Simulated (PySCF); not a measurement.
Gas-phase reaction: Mo2O6 + 4 F2 → 2 MoOF4 + 4 O

Energies from PySCF (xtb for GFN2), thermal terms from the rigid-rotor harmonic-oscillator model, ideal gas at 1 bar. † marks an energy on the PBE0/def2-TZVP geometry and frequencies; other levels use their own. MP2 freezes the core. Open shells (unrestricted): O (multiplicity 3); the rest are closed-shell singlets. GFN2 has no spin-polarisation term. Spin-orbit splitting is ignored; it lowers the true energy and changes the entropy of O. Mo: scalar-relativistic def2 core potential, no spin-orbit coupling. MP2 isn't extrapolated to the basis-set limit.

MP2/def2-TZVPP† gives ΔH°(298 K) = -396 kJ.

**Question.** What do GFN2-xTB, BLYP/def2-TZVP†, HF/def2-TZVP† give?

**Answer.** GFN2-xTB: 632 kJ; BLYP/def2-TZVP†: -394 kJ; HF/def2-TZVP†: -1570 kJ. For scale, ΔH°(298 K) is -396 kJ at this level, -529 kJ at ωB97M-V/def2-TZVP†, and runs from -1570 to 632 kJ over the 17 levels computed.
